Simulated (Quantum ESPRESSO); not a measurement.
Output of a Quantum ESPRESSO run (abridged):

```
     file C.pbe-n-kjpaw_psl.1.0.0.UPF: wavefunction(s)  2S 2P renormalized
     Message from routine setup:
     using ibrav=0 with symmetry is DISCOURAGED, use correct ibrav instead
     G-vector sticks info
     --------------------
     sticks:   dense  smooth     PW     G-vecs:    dense   smooth      PW
     Sum        1273     649    199                29939    10657    1837

     bravais-lattice index     =            0
     lattice parameter (alat)  =       6.2001  a.u.
     unit-cell volume          =     168.5352 (a.u.)^3
     number of atoms/cell      =            2
     number of atomic types    =            2
     number of electrons       =        16.00
     number of Kohn-Sham states=           12
     kinetic-energy cutoff     =      60.0000  Ry
     charge density cutoff     =     480.0000  Ry
     scf convergence threshold =      1.0E-09
     mixing beta               =       0.7000
     number of iterations used =            8  plain     mixing
     Exchange-correlation= SLA  PW   PBX  PBC
                           (   1   4   3   4   0   0   0)

     crystal axes: (cart. coord. in units of alat)
               a(1) = (   0.000000   0.707107   0.707107 )
               a(2) = (   0.707107   0.000000   0.707107 )
               a(3) = (   0.707107   0.707107   0.000000 )

     reciprocal axes: (cart. coord. in units 2 pi/alat)
               b(1) = ( -0.707107  0.707107  0.707107 )
               b(2) = (  0.707107 -0.707107  0.707107 )
               b(3) = (  0.707107  0.707107 -0.707107 )

     ./Hf-sp.oncvpsp.upf
     Pseudo is Norm-conserving + core correction, Zval = 12.0
     Using radial grid of 1656 points,  8 beta functions with:

     ./C.pbe-n-kjpaw_psl.1.0.0.UPF
     Pseudo is Projector augmented-wave + core cor, Zval =  4.0
     Shape of augmentation charge: PSQ
     Using radial grid of 1073 points,  4 beta functions with:
     Q(r) pseudized with 0 coefficients

     atomic species   valence    mass     pseudopotential
     Hf               12.00   178.49000     Hf( 1.00)
     C                 4.00    12.01100     C ( 1.00)

     48 Sym. Ops., with inversion, found

   Cartesian axes

     site n.     atom                  positions (alat units)
         1        Hf     tau(   1) = (   0.0000000   0.0000000   0.0000000  )
         2        C      tau(   2) = (   0.7071068   0.7071068   0.7071068  )

     number of k points=    47  Fermi-Dirac smearing, width (Ry)=  0.0073
                       cart. coord. in units 2pi/alat
        k(    1) = (   0.0000000   0.0000000   0.0000000), wk =   0.0020000
        k(    2) = (   0.0707107   0.0707107  -0.0707107), wk =   0.0160000
        k(    3) = (   0.1414214   0.1414214  -0.1414214), wk =   0.0160000
   [... 44 lines left out ...]

     Dense  grid:    29939 G-vectors     FFT dimensions: (  45,  45,  45)

     Smooth grid:    10657 G-vectors     FFT dimensions: (  32,  32,  32)

     Initial potential from superposition of free atoms

     starting charge      15.9981, renormalised to      16.0000

     Self-consistent Calculation

     iteration #  1     ecut=    60.00 Ry     beta= 0.70
     Davidson diagonalization with overlap
     ethr =  1.00E-02,  avg # of iterations =  2.2

     total energy              =    -131.09566852 Ry
     estimated scf accuracy    <       0.60799957 Ry

     iteration #  2     ecut=    60.00 Ry     beta= 0.70
     Davidson diagonalization with overlap
     ethr =  3.80E-03,  avg # of iterations =  3.6

     total energy              =    -131.25629924 Ry
     estimated scf accuracy    <       0.94305405 Ry

     iteration #  3     ecut=    60.00 Ry     beta= 0.70
     Davidson diagonalization with overlap
     ethr =  3.80E-03,  avg # of iterations =  2.1

     total energy              =    -131.40324625 Ry
     estimated scf accuracy    <       0.01081703 Ry

   [... 10 blocks of this kind left out ...]

     iteration # 14     ecut=    60.00 Ry     beta= 0.70
     Davidson diagonalization with overlap
     ethr =  5.05E-11,  avg # of iterations =  4.4

     total energy              =    -131.40922721 Ry
     estimated scf accuracy    <       0.00000003 Ry

     iteration # 15     ecut=    60.00 Ry     beta= 0.70
     Davidson diagonalization with overlap
     ethr =  5.05E-11,  avg # of iterations =  2.8

     End of self-consistent calculation

          k = 0.0000 0.0000 0.0000 (  1363 PWs)   bands (ev):

   -45.5370 -13.9754 -13.9754 -13.9754   3.1844  16.5516  16.5516  16.5516
    16.9294  16.9294  16.9294  18.9414

          k = 0.0707 0.0707-0.0707 (  1327 PWs)   bands (ev):

   -45.5331 -14.0461 -13.9822 -13.9822   3.4361  15.1702  15.5508  15.5508
    17.3422  17.3422  17.7112  20.0498

   [... 45 blocks of this kind left out ...]

     the Fermi energy is    15.5403 ev

!    total energy              =    -131.40922721 Ry
     estimated scf accuracy    <          7.6E-10 Ry
     smearing contrib. (-TS)   =      -0.00077824 Ry
     internal energy E=F+TS    =    -131.40844896 Ry

     The total energy is F=E-TS. E is the sum of the following terms:
     one-electron contribution =      -9.49631886 Ry
     hartree contribution      =      13.08664216 Ry
     xc contribution           =     -33.23441532 Ry
     ewald contribution        =     -95.59315896 Ry
     one-center paw contrib.   =      -6.17119798 Ry

     convergence has been achieved in  15 iterations

     Forces acting on atoms (cartesian axes, Ry/au):

     atom    1 type  1   force =     0.00000000    0.00000000   -0.00000000
     atom    2 type  2   force =    -0.00000000    0.00000000    0.00000000

     Total force =     0.000000     Total SCF correction =     0.000000

          total   stress  (Ry/bohr**3)                   (kbar)     P=       20.70
   0.00014071  -0.00000000  -0.00000000           20.70       -0.00       -0.00
  -0.00000000   0.00014071  -0.00000000           -0.00       20.70       -0.00
  -0.00000000  -0.00000000   0.00014071           -0.00       -0.00       20.70

   JOB DONE.
```

Q: What input produced this log?

A: Other spellings and defaults could give the same log, and not every line can be read from it. The input that was run (DFT, PBE, plane waves, SSSP 1.1.2 efficiency (PBE) pseudopotentials):

```fortran
&CONTROL
 calculation = 'scf'
 prefix = 'hfc'
 outdir = './out'
 pseudo_dir = './'
 tprnfor = .true.
 tstress = .true.
/
&SYSTEM
 ibrav = 0
 nat = 2
 ntyp = 2
 ecutwfc = 60
 ecutrho = 480
 occupations = 'smearing'
 smearing = 'fermi-dirac'
 degauss = 0.0073499
/
&ELECTRONS
 conv_thr = 1.0d-9
/
ATOMIC_SPECIES
Hf   178.4900  Hf-sp.oncvpsp.upf
C     12.0110  C.pbe-n-kjpaw_psl.1.0.0.UPF
CELL_PARAMETERS {angstrom}
   0.0000000000     2.3200000000     2.3200000000
   2.3200000000     0.0000000000     2.3200000000
   2.3200000000     2.3200000000     0.0000000000
ATOMIC_POSITIONS {angstrom}
Hf    0.0000000000    0.0000000000    0.0000000000
C     2.3200000000    2.3200000000    2.3200000000
K_POINTS {automatic}
10 10 10  0 0 0
```

The starting cell has typed, rounded lattice constants, without a prior relaxation at this level.
